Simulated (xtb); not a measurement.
C2H3O2, charge +3, singlet, geometry from GFN2-xTB of the parent state (a state made from the parent by changing its charge); GFN2-xTB (xtb).

Input for xtb:
```
$ xtb mol.xyz --gfn 2 --chrg 3 --uhf 0 --json

# file mol.xyz
7

C     -0.04396386     0.69544035     0.00935354
C     -0.06464198    -0.82995851    -0.02787455
O      0.95492356     1.40616129     0.09362745
H     -1.02152515     1.20407087    -0.04387263
O     -1.09460501    -1.41727701    -0.09392788
H      0.92972043    -1.30803517     0.01232143
H      1.86089146     0.99999905     0.14508080
```

It wrote (shortened):

```
   ID    Z sym.   atoms
    1    6 C      1, 2
    2    8 O      3, 5
    3    1 H      4, 6, 7

           -------------------------------------------------
          |                Calculation Setup                |
           -------------------------------------------------

           -------------------------------------------------
          |                 G F N 2 - x T B                 |
           -------------------------------------------------

          ...................................................
          :                      SETUP                      :
          :.................................................:
          :  # basis functions                  19          :
          :  # atomic orbitals                  19          :
          :  # shells                           11          :
          :  # electrons                        20          :
          :  max. iterations                   250          :
          :  Hamiltonian                  GFN2-xTB          :
          :  restarted?                      false          :
          :  GBSA solvation                  false          :
          :  PC potential                    false          :
          :  electronic temp.          300.0000000     K    :
          :  accuracy                    1.0000000          :
          :  -> integral cutoff          0.2500000E+02      :
          :  -> integral neglect         0.1000000E-07      :
          :  -> SCF convergence          0.1000000E-05 Eh   :
          :  -> wf. convergence          0.1000000E-03 e    :
          :  Broyden damping             0.4000000          :
          :  net charge                          3          :
          :  unpaired electrons                  0          :
          ...................................................

 iter      E             dE          RMSdq      gap      omega  full diag
   1    -11.5031584 -0.115032E+02  0.682E+00    2.03       0.0  T
   2    -11.5275959 -0.244375E-01  0.560E+00    2.08       1.0  T
   3    -11.6020479 -0.744521E-01  0.307E+00    2.14       1.0  T
   4    -11.5887509  0.132971E-01  0.167E+00    1.88       1.0  T
   5    -11.6078447 -0.190938E-01  0.111E-01    2.01       1.0  T
   6    -11.6078661 -0.214196E-04  0.505E-02    2.02       1.0  T
   7    -11.6078694 -0.331261E-05  0.250E-02    2.02       1.5  T
   8    -11.6078709 -0.149296E-05  0.119E-02    2.02       3.2  T
   9    -11.6078712 -0.283478E-06  0.364E-03    2.02      10.4  T
[...]
         :: total energy             -11.477076455090 Eh    ::
[...]
             Fermi-level           -1.2528608 Eh          -34.0921 eV

     #   Z          covCN         q      C6AA      α(0)
     1   6 C        2.754     0.293    22.031     7.686
     2   6 C        2.753     0.278    22.302     7.733
     3   8 O        1.656     0.297    11.184     4.515
     4   1 H        0.923     0.486     0.348     0.923
     5   8 O        0.857     0.541     9.496     4.132
     6   1 H        0.923     0.540     0.290     0.842
     7   1 H        0.800     0.566     0.271     0.818

 Mol. C6AA /au·bohr⁶  :        303.725066
 Mol. C8AA /au·bohr⁸  :       7215.879612
 Mol. α(0) /au        :         26.647890

Wiberg/Mayer (AO) data.
largest (>0.10) Wiberg bond orders for each atom

 ---------------------------------------------------------------------------
     #   Z sym  total        # sym  WBO       # sym  WBO       # sym  WBO
 ---------------------------------------------------------------------------
     1   6 C    3.750 --     3 O    2.100     2 C    0.803     4 H    0.653
                             5 O    0.135
     2   6 C    3.862 --     5 O    2.449     1 C    0.803     6 H    0.535
     3   8 O    3.038 --     1 C    2.100     7 H    0.635     5 O    0.194
     4   1 H    0.764 --     1 C    0.653
     5   8 O    2.945 --     2 C    2.449     3 O    0.194     1 C    0.135
     6   1 H    0.709 --     2 C    0.535
     7   1 H    0.680 --     3 O    0.635
 ---------------------------------------------------------------------------

Topologies differ in total number of bonds
Writing topology from bond orders to xtbtopo.mol

molecular dipole:
                 x           y           z       tot (Debye)
 q only:        1.357       0.129       0.074
   full:        1.618      -0.002       0.086       4.120
molecular quadrupole (traceless):
                xx          xy          yy          xz          yz          zz
 q only:        6.222       5.588       8.085       1.410       0.896     -14.307
  q+dip:        7.900       3.956       7.296       1.529       0.808     -15.197
   full:        5.976       3.496       7.122       1.278       0.730     -13.098

           -------------------------------------------------
          | TOTAL ENERGY              -11.477076455090 Eh   |
          | GRADIENT NORM               0.291581034928 Eh/α |
          | HOMO-LUMO GAP               2.018709949646 eV   |
           -------------------------------------------------

normal termination of xtb
```
